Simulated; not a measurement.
Breaking a bond: AlH, singlet.

- CASSCF(4,5)/cc-pVDZ
- RCCSD = CCSD on RHF/cc-pVDZ, frozen core

The active space was taken from AVAS on the full valence shells. The lowest solution found at each distance is kept, so the active orbitals can change their character along the curve. Natural occupation numbers of the active orbitals and the T1 diagnostic of RCCSD:

```tsv
R / Å	occupations	T1
1.25	1.99 1.86 0.07 0.07 0.01	0.013
1.35	1.99 1.86 0.07 0.07 0.01	0.013
1.40	1.99 1.86 0.07 0.07 0.01	0.013
1.50	1.98 1.87 0.07 0.07 0.02	0.013
1.59	1.98 1.87 0.07 0.07 0.02	0.013
1.66	1.98 1.87 0.06 0.06 0.02	0.013
1.68	1.98 1.87 0.06 0.06 0.02	0.013
1.80	1.97 1.87 0.06 0.06 0.03	0.014
1.82	1.97 1.87 0.06 0.06 0.03	0.014
1.93	1.97 1.87 0.06 0.06 0.04	0.016
2.06	1.96 1.88 0.06 0.06 0.05	0.018
2.24	1.94 1.88 0.07 0.06 0.06	0.023
2.48	1.92 1.87 0.10 0.05 0.05	0.033
2.74	1.91 1.84 0.15 0.05 0.05	0.048
2.98	1.91 1.79 0.20 0.05 0.05	0.067
3.30	1.91 1.68 0.31 0.05 0.05	0.099
3.74	1.91 1.51 0.49 0.05 0.05	—
4.08	1.91 1.37 0.62 0.05 0.05	—
```

Dashes: no converged value, or the column stops at the first point that the program doubted or that broke a chosen test of continuity, which isn't proof of a fault.

The T1 diagnostic of CCSD on the restricted reference of RCCSD exceeds 0.045 at 2.74 to 6.68 Å.
